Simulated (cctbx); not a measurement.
# Diagnosing a refinement

Cell a = 8.1970 Å, b = 8.1970 Å, c = 4.6320 Å, α = 90.00°, β = 90.00°, γ = 90.00°; space group I4/mmm (no. 139).

The data are simulated with cctbx, not measured: Cu Kα, λ = 1.54184 Å, to d = 0.8 Å, 70 % of the full sphere, strongest reflection 5000 counts, noise from counting, a 6 % proportional error and a noise floor of 8 counts (s.d.); no absorption, and some extinction, which the refinements don't model.

An anisotropic refinement with weights 1/σ² prints:

```text
Rint 0.057, 114 unique reflections to 0.80 A
cycle     R1     wR2    GooF  max shift (A)
   1  0.4053  0.7201  17.826   0.02504
   3  0.3805  0.6884  17.042   0.00034
final R1 0.3805 wR2 0.6884 GooF 17.042  parameters 10  data/parameter 11.4
atom        x        y        z      Ueq    occ   su(xyz)  su(Uiso or U11)
Er1    0.00000  0.00000  0.00000  -0.0108  1.000  0.00000  0.0070  NPD
Rh1    0.25000  0.75000  0.25000   0.0021  1.000  0.00000  0.0064  NPD
Mn1    0.00000  0.33742  0.00000   0.0101  1.000  0.00546  0.0232
difference map: max 103.44 min -30.43 rms 9.04
Q1    0.0000  0.2305  0.5000    8  103.51  2.36 A from Rh1
Q2    0.0000  0.0000  0.0000    2   92.62  0.00 A from Er1
Q3    0.2500  0.2500  0.2500    8   70.65  0.00 A from Rh1
Q4    0.0000  0.3260  0.0000    8   15.39  0.09 A from Mn1
Q5    0.0000  0.1074  0.5000    8   13.27  2.48 A from Er1
Q6    0.2199  0.2199  0.0000    8   11.26  1.21 A from Rh1
```

Q: Accept it or mend it, and why?

Mend it. The fault: an atom left out, Mn at (0, 0.7712, 1/2). Against the right model at the same level, R1 goes from 0.0217 to 0.3805 and GooF from 1.00 to 17.04, the top difference peak, 103.5 e/Å³, lies 2.36 Å from Rh1 and Er1 and Rh1 go non-positive-definite. Q1 is the missing atom. With scattering power missing, scale and phases suffer, so peaks may also grow on the heavy atoms.

The compound is ErMn8Rh4. The right model at the same level gives:

```text
Rint 0.057, 114 unique reflections to 0.80 A
cycle     R1     wR2    GooF  max shift (A)
   1  0.0293  0.0595   1.502   0.00041
   2  0.0217  0.0397   1.003   0.00000
final R1 0.0217 wR2 0.0397 GooF 1.003  parameters 14  data/parameter 8.1
atom        x        y        z      Ueq    occ   su(xyz)  su(Uiso or U11)
Er1    0.00000  0.00000  0.00000   0.0062  1.000  0.00000  0.0004
Rh1    0.25000  0.75000  0.25000   0.0086  1.000  0.00000  0.0003
Mn1    0.00000  0.77135  0.50000   0.0045  1.000  0.00019  0.0008
Mn2    0.00000  0.34005  0.00000   0.0098  1.000  0.00022  0.0009
difference map: max 1.10 min -1.21 rms 0.36
Q1    0.1929  0.1929  0.1635   16    1.12  0.77 A from Rh1
Q2    0.0977  0.0977  0.0000    8    1.04  1.13 A from Er1
Q3    0.0000  0.3898  0.1535   16    0.97  0.82 A from Mn2
Q4    0.1203  0.3037  0.3132   32    0.89  1.19 A from Rh1
Q5    0.0722  0.3920  0.3681   32    0.84  1.29 A from Mn2
Q6    0.0735  0.1328  0.3405   32    0.66  1.24 A from Mn1
```

Isotropic U is held between 0.0001 and 1 Å² by the program, and listed peak heights are interpolated, so they can pass the grid's maximum.

This is a model crystal, built by substitution and not relaxed, with assumed displacement parameters.

Run times and hardware (cctbx, ErMn8Rh4), all on 1 thread of Arm Neoverse V2, shared host:

| run | wall time |
| --- | --- |
| refinement | 0.38 s |
| refinement (altered settings) | 0.41 s |

[Middle refinement cycles are left out of these outputs.]

[Logs are printed without paths, hosts, clocks, repeated set-up lines and the standing remarks that a program may print on its own settings, such as how far it seeks lower states.]
